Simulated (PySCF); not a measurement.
Gas-phase reaction: 2 Se(CH3)2 ⇌ 2 H2Se + C4H8 (cis-2-butene)

Computed with PySCF and rigid-rotor harmonic-oscillator thermochemistry at 1 bar. † marks an energy on the PBE0/def2-TZVP geometry and frequencies; other levels use their own. MP2 and CCSD(T) freeze the core. 6-31G* has spherical d functions here. All species are closed-shell singlets. B3LYP is the form with VWN-RPA correlation. Se: all electrons, no relativistic terms. MP2 isn't extrapolated to the basis-set limit. CCSD(T) isn't extrapolated to the basis-set limit.

| level | ΔH°(298 K), kJ |
|---|---|
| B3LYP/6-31G* | (withheld) |
| B3LYP/def2-TZVP† | (withheld) |
| BLYP/def2-TZVP† | 25 |
| CCSD(T)/def2-SVP† | -6 |
| HF/def2-TZVP† | (withheld) |
| M06-2X/def2-TZVP† | (withheld) |
| MP2/def2-SVP† | 14 |
| PBE/def2-SVP | 32 |
| LDA/def2-TZVP† | 54 |
| ωB97M-V/def2-TZVP† | 49 |

### Question
Complete the blanks.

### Answer

- B3LYP/6-31G*, ΔH°(298 K), kJ: 51
- B3LYP/def2-TZVP†, ΔH°(298 K), kJ: 32
- HF/def2-TZVP†, ΔH°(298 K), kJ: 20
- M06-2X/def2-TZVP†, ΔH°(298 K), kJ: 62
